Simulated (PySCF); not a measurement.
Gas-phase reaction: 4 N + C₄H₈ (isobutene) ⇌ 4 HCN + 2 H₂

Method: PySCF energies (xtb for GFN2) plus ideal-gas RRHO corrections (1 bar). 'Table' is the NASA 1993 thermochemical table (part measured, part estimated). † marks an energy on the PBE0/def2-TZVP geometry and frequencies; other levels use their own. CCSD(T) freezes the core. 6-31G* has spherical d functions here. Open shells (unrestricted): N (multiplicity 4); the rest are closed-shell singlets. GFN2 has no spin-polarisation term. B3LYP is the form with VWN-RPA correlation. CCSD(T) isn't extrapolated to the basis-set limit. The harmonic model lacks anharmonicity and excited electronic states, which grow with temperature; levels with a mode under 35 cm⁻¹ are left out. Internal rotation in C₄H₈ (isobutene) is treated as a harmonic vibration of one conformer, which makes the entropy rough.

| level | ΔH°(298 K), kJ | minus table | ΔG°(1600 K), kJ |
|---|---|---|---|
| table | -1333.6 | - | -1603.6 |
| B3LYP/6-31G* | -1292.0 | 41.6 | -1559.1 |
| B3LYP/def2-TZVP† | -1381.8 | -48.2 | -1645.8 |
| BLYP/def2-TZVP† | -1526.3 | -192.7 | -1790.4 |
| CCSD(T)/def2-SVP† | -1161.1 | 172.5 | -1425.2 |
| GFN2-xTB | -2531.7 | -1198.1 | -2785.7 |
| HF/def2-TZVP† | -392.9 | 940.7 | -656.9 |
| M06-2X/def2-TZVP† | -1329.0 | 4.6 | -1593.0 |
| LDA/def2-TZVP† | -1545.5 | -211.9 | -1809.5 |
| ωB97X-V/def2-TZVP† | -1317.8 | 15.8 | -1581.8 |
